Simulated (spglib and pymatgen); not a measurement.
LaInRh in P-62m

Space group P-62m (No. 189); a = 7.6539 Å, b = 7.6539 Å, c = 4.1282 Å, α = 90.00°, β = 90.00°, γ = 120.00°

```tsv
atom	site	symmetry	x	y	z
La	3g	m2m	0.4135	0.4135	0.5000
In	3f	m2m	0.0000	0.2447	0.0000
Rh	1b	-62m	0.0000	0.0000	0.5000
Rh	2c	-6..	0.3333	0.6667	0.0000
```

All Rh atoms are moved by 0.15 Å along [110], the rest is kept.

Task: Give the symmetry of the changed crystal and its independent sites.

Result: Orthorhombic, point group mm2 (order 4, from 12), Pearson symbol oS18. Geometry alone; nothing is said of energy. Sites in one of the equivalent settings:

Space group Amm2 (No. 38); a = 4.128 Å, b = 13.257 Å, c = 7.654 Å, α = β = γ = 90.00°

```json
[
 {"atom": "La", "site": "4e", "symmetry": "m..", "x": "0.5000", "y": "0.2932", "z": "0.2932"},
 {"atom": "La", "site": "2b", "symmetry": "mm2", "x": "0.5000", "y": "0.5000", "z": "0.9135"},
 {"atom": "In", "site": "4d", "symmetry": "m..", "x": "0.0000", "y": "0.1223", "z": "0.1223"},
 {"atom": "In", "site": "2a", "symmetry": "mm2", "x": "0.0000", "y": "0.0000", "z": "0.7553"},
 {"atom": "Rh", "site": "2b", "symmetry": "mm2", "x": "0.5000", "y": "0.5000", "z": "0.5196"},
 {"atom": "Rh", "site": "4d", "symmetry": "m..", "x": "0.0000", "y": "0.3333", "z": "0.0196"}
]
```

Structure: Materials Project mp-568539, relaxed with DFT. Worked out with spglib and pymatgen to 0.01 Å.
